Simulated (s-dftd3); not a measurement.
H$_{5}$Si$_{2}$ (SMILES [SiH2-][SiH3]), charge -1, singlet, at a GFN2-xTB geometry; D3(bj) for pbe in s-dftd3 1.4.0.

The s-dftd3 input:
```
$ s-dftd3 mol.xyz --bj pbe --json dftd3.json --noedisp --grad

# file mol.xyz
7

Si    -0.00976104     0.20719031     1.16555194
Si     0.00760232    -0.11378507    -1.03666789
H     -1.12804607    -0.64901443     1.68722910
H      1.12824422    -0.61446770     1.69998357
H      0.03093376    -1.29399949    -1.96731720
H     -1.16363399     0.60709433    -1.61871141
H      1.16272413     0.64271389    -1.60556086
```

Output, abridged:

```
-----------------------------------
 s i m p l e   D F T - D 3  v1.4.0
-----------------------------------

Rational (Becke-Johnson) damping: pbe-D3(BJ)
---------------------
  s6         1.0000
  s8         0.7875
  s9         0.0000
  a1         0.4289
  a2         4.4407
 alp        14.0000
--------------------

Dispersion energy:      -4.7672675723111E-03 Eh

Gradient norm:           3.9318023319434E-04 Eh/a0
--------------------------------------------------
     #    Z           dE/dx      dE/dy      dE/dz
--------------------------------------------------
     1   14 Si   -1.226E-06 -2.226E-05  2.772E-04
     2   14 Si    6.114E-07  2.845E-05 -1.852E-04
     3    1 H    -1.887E-05  2.077E-06  8.561E-05
     4    1 H     1.783E-05  2.638E-06  8.582E-05
     5    1 H     1.110E-06 -3.821E-05 -9.281E-05
     6    1 H    -2.935E-05  1.320E-05 -8.547E-05
     7    1 H     2.989E-05  1.411E-05 -8.513E-05
--------------------------------------------------

Virial:
--------------------------------------------------
      component           x          y          z
--------------------------------------------------
          x       2.085E-04  1.755E-06 -1.184E-05
          y       1.755E-06  1.053E-04 -3.080E-05
          z      -1.184E-05 -3.080E-05  2.387E-03
--------------------------------------------------

[Info] JSON dump of results written to 'dftd3.json'
```
